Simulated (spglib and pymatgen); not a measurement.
```cif
data_B32Ga4Ni36
_chemical_formula_sum 'Ga4 Ni36 B32'
_space_group_name_H-M_alt 'Cmcm'
_space_group_IT_number 63
_space_group_name_Hall '-C 2c 2'
_cell_length_a 7.11541
_cell_length_b 8.12113
_cell_length_c 10.74428
_cell_angle_alpha 90.000
_cell_angle_beta 90.000
_cell_angle_gamma 90.000
loop_
_atom_site_label
_atom_site_type_symbol
_atom_site_symmetry_multiplicity
_atom_site_Wyckoff_symbol
_atom_site_fract_x
_atom_site_fract_y
_atom_site_fract_z
_atom_site_occupancy
Ga1 Ga 4 c 0.00000 0.08550 0.75000 1
Ni1 Ni 4 a 0.00000 0.00000 0.00000 1
Ni2 Ni 8 f 0.00000 0.71020 0.08090 1
Ni3 Ni 8 g 0.22450 0.17270 0.25000 1
Ni4 Ni 16 h 0.19080 0.43130 0.11400 1
B1 B 4 c 0.00000 0.56460 0.25000 1
B2 B 4 c 0.00000 0.35160 0.25000 1
B3 B 8 f 0.00000 0.22090 0.11980 1
B4 B 16 h 0.21140 0.17160 0.05110 1
```

**Question.** Compute the powder pattern for Cu Kα radiation (λ = 1.54184 Å).

**Answer.** Simulated powder pattern, Cu Kα, λ = 1.54184 Å (kinematic, ideal powder, no thermal factors, no anomalous dispersion; the 30 strongest lines at most, above 1 %, up to 2θ = 90°):

```tsv
2θ (°)	d (Å)	I/Imax (%)	hkl
18.52	4.790	7.9	(111)
30.02	2.976	7.1	(113)
30.13	2.966	14	(202)
33.36	2.686	11	(023)+(004)
37.46	2.401	56	(114)
37.55	2.395	13	(222)
39.36	2.289	14	(132)
39.58	2.277	33	(310)
40.50	2.227	40	(311)
42.15	2.144	100	(223)+(204)
43.81	2.066	42	(133)
45.47	1.995	54	(041)
45.49	1.994	7.3	(115)
47.31	1.921	8.5	(313)
47.90	1.899	18	(042)+(025)
47.99	1.896	71	(224)
51.00	1.791	18	(006)
51.21	1.784	19	(330)
51.36	1.779	21	(400)
51.96	1.760	14	(331)
52.60	1.740	7.4	(241)
54.79	1.675	22	(225)+(242)
70.06	1.343	7.9	(008)+(046)
70.99	1.328	7.9	(441)
76.69	1.243	19	(514)
77.52	1.231	7.8	(262)
78.05	1.224	12	(047)
80.90	1.188	15	(533)
83.59	1.157	8.6	(318)
84.69	1.144	7.4	(264)
```

Coordinates from mp-1194536 of the Materials Project (computed, not measured). (spglib and pymatgen; tolerance 0.01 Å.)
